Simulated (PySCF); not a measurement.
Gas-phase reaction: SiSe + 4 SeF6 = 5 SeF4 + SiF4

Energies from PySCF, thermal terms from the rigid-rotor harmonic-oscillator model, ideal gas at 1 bar. † marks an energy on the PBE0/def2-TZVP geometry and frequencies; other levels use their own. MP2 and CCSD(T) freeze the core. 6-31G* has spherical d functions here. All species are closed-shell singlets. B3LYP is the form with VWN-RPA correlation. Se: all electrons, no relativistic terms. MP2 isn't extrapolated to the basis-set limit; its ΔH°(298 K) is -820.0 kJ in def2-SVP and -944.9 kJ in def2-TZVPP. CCSD(T) isn't extrapolated to the basis-set limit. The harmonic model lacks anharmonicity and excited electronic states, which grow with temperature; levels with a mode under 35 cm⁻¹ are left out.

```csv
level,"ΔE electronic, kJ","ΔH°(298 K), kJ","ΔS°(298 K), J/K","ΔG°(600 K), kJ"
B3LYP/6-31G*,-1062,-1074,344,-1279
BLYP/def2-TZVP†,-1265,-1281,354,-1494
CCSD(T)/def2-SVP†,-821,-838,354,-1050
MP2/def2-SVP†,-804,-820,354,-1033
PBE/def2-SVP,-945,-960,360,-1176
PBE0/def2-TZVP,-1008,-1025,354,-1238
ωB97M-V/def2-TZVP†,-1023,-1039,354,-1252
```
ΔH° is lowest at BLYP/def2-TZVP† and highest at MP2/def2-SVP†. No reference value is set beside these.
